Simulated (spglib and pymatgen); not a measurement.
RbBi₃F₁₀: one structure

Space group Fm-3m (No. 225); a = 11.9867 Å, b = 11.9867 Å, c = 11.9867 Å, α = 90.00°, β = 90.00°, γ = 90.00°

```tsv
atom	site	symmetry	x	y	z
Rb	8c	-43m	0.2500	0.2500	0.2500
Bi	24e	4m.m	0.0000	0.0000	0.2403
F	48i	m.m2	0.1649	0.1649	0.5000
F	32f	.3m	0.1133	0.1133	0.1133
```

### Question
Treat the ions as point charges Rb +1, Bi +3, F -1: what are the Madelung potentials and the lattice sum per formula unit?

### Answer
Ewald energy -180.20 eV per RbBi3F10 (-17387 kJ/mol). Potentials: Rb (8c) -11.09 V, Bi (24e) -26.91 V, F (48i) 10.11 V, F (32f) 11.62 V (zero of potential: the cell average). This is the point-charge term alone, without repulsion, polarisation or covalency.

The structure is the DFT-relaxed one (GGA, GGA+U or r2SCAN) of Materials Project entry mp-1209295. (spglib and pymatgen; tolerance 0.01 Å.)
